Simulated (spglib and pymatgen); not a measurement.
CsBr3 in Pnma

Space group Pnma (No. 62); a = 10.056 Å, b = 6.639 Å, c = 9.684 Å, α = 90.00°, β = 90.00°, γ = 90.00°

```tsv
atom	site	symmetry	x	y	z
Cs	4c	.m.	0.1847	0.2500	0.4584
Br	4c	.m.	0.3237	0.2500	0.1167
Br	4c	.m.	0.1249	0.2500	0.9369
Br	4c	.m.	0.0580	0.7500	0.2386
```

In the conventional cell, repeated periodically, the Cs atom at (0.1847, 0.2500, 0.4584) of the first cell is replaced by Sc; no atom relaxes.

Task: Which space group has the crystal after this change?

Result: Monoclinic, point group m (order 2, from 8), Pearson symbol mP16. (No energy is implied.) Sites in one of the equivalent settings:

Space group Pm (No. 6); a = 9.6842 Å, b = 6.6386 Å, c = 10.0564 Å, α = 90.00°, β = 90.00°, γ = 90.00°

| atom | site | symmetry | x | y | z |
|---|---|---|---|---|---|
| Sc | 1b | m | 0.4584 | 0.5000 | 0.1847 |
| Cs | 1a | m | 0.5416 | 0.0000 | 0.8153 |
| Cs | 1a | m | 0.9584 | 0.0000 | 0.3153 |
| Cs | 1b | m | 0.0416 | 0.5000 | 0.6847 |
| Br | 1b | m | 0.3833 | 0.5000 | 0.8237 |
| Br | 1a | m | 0.6167 | 0.0000 | 0.1763 |
| Br | 1a | m | 0.8833 | 0.0000 | 0.6763 |
| Br | 1b | m | 0.1167 | 0.5000 | 0.3237 |
| Br | 1b | m | 0.5631 | 0.5000 | 0.6249 |
| Br | 1a | m | 0.4369 | 0.0000 | 0.3751 |
| Br | 1a | m | 0.0631 | 0.0000 | 0.8751 |
| Br | 1b | m | 0.9369 | 0.5000 | 0.1249 |
| Br | 1b | m | 0.7386 | 0.5000 | 0.4420 |
| Br | 1a | m | 0.2614 | 0.0000 | 0.5580 |
| Br | 1a | m | 0.2386 | 0.0000 | 0.0580 |
| Br | 1b | m | 0.7614 | 0.5000 | 0.9420 |

Structure: Materials Project mp-27641, relaxed with DFT. By spglib and pymatgen, symprec 0.01 Å.
